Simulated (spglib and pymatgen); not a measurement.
Cs₃Ca₂Cl₇ in I4/mmm

```cif
data_Ca4Cl14Cs6
_chemical_formula_sum 'Cs6 Ca4 Cl14'
_space_group_name_H-M_alt 'I4/mmm'
_space_group_IT_number 139
_space_group_name_Hall '-I 4 2'
_cell_length_a 5.40394
_cell_length_b 5.40394
_cell_length_c 28.06246
_cell_angle_alpha 90.000
_cell_angle_beta 90.000
_cell_angle_gamma 90.000
loop_
_atom_site_label
_atom_site_type_symbol
_atom_site_symmetry_multiplicity
_atom_site_Wyckoff_symbol
_atom_site_fract_x
_atom_site_fract_y
_atom_site_fract_z
_atom_site_occupancy
Cs1 Cs 4 e 0.00000 0.00000 0.31705 1
Cs2 Cs 2 b 0.00000 0.00000 0.50000 1
Ca1 Ca 4 e 0.00000 0.00000 0.09756 1
Cl1 Cl 8 g 0.00000 0.50000 0.09513 1
Cl2 Cl 4 e 0.00000 0.00000 0.19393 1
Cl3 Cl 2 a 0.00000 0.00000 0.00000 1
```

**Question.** Decompose the zone-centre vibrations into irreducible representations and say which are IR or Raman active.

**Answer.** Point group 4/mmm, 12 atoms in the primitive cell, 36 modes. Γ = 4A1g + B1g + 5Eg + 6A2u + B2u + 7Eu. Acoustic: A2u + Eu. IR active: 5A2u + 6Eu. Raman active: 4A1g + B1g + 5Eg. Silent: B2u. (Labels as in phonopy's character tables, standard setting.)

**Question.** Can this crystal be polar, piezoelectric or chiral, and how many independent tensor components has it?

**Answer.** 
```
Item                                                                                   Result
------------------------  -------------------------------------------------------------------
Point group                                                                             4/mmm
Centre of inversion                                                                       yes
Chiral (Sohncke) group                                                                     no
Spontaneous polarisation                                                            forbidden
Dielectric tensor                                       2 independent; non-zero ε11, ε22, ε33
Piezoelectric tensor                                                                 all zero
Elastic tensor            6 independent; non-zero C11, C12, C13, C22, C23, C33, C44, C55, C66
```

(Cartesian frame: a along x, b in the xy plane; Voigt indices.)

The structure is the DFT-relaxed one (GGA, GGA+U or r2SCAN) of Materials Project entry mp-1213703. By spglib and pymatgen, symprec 0.01 Å.
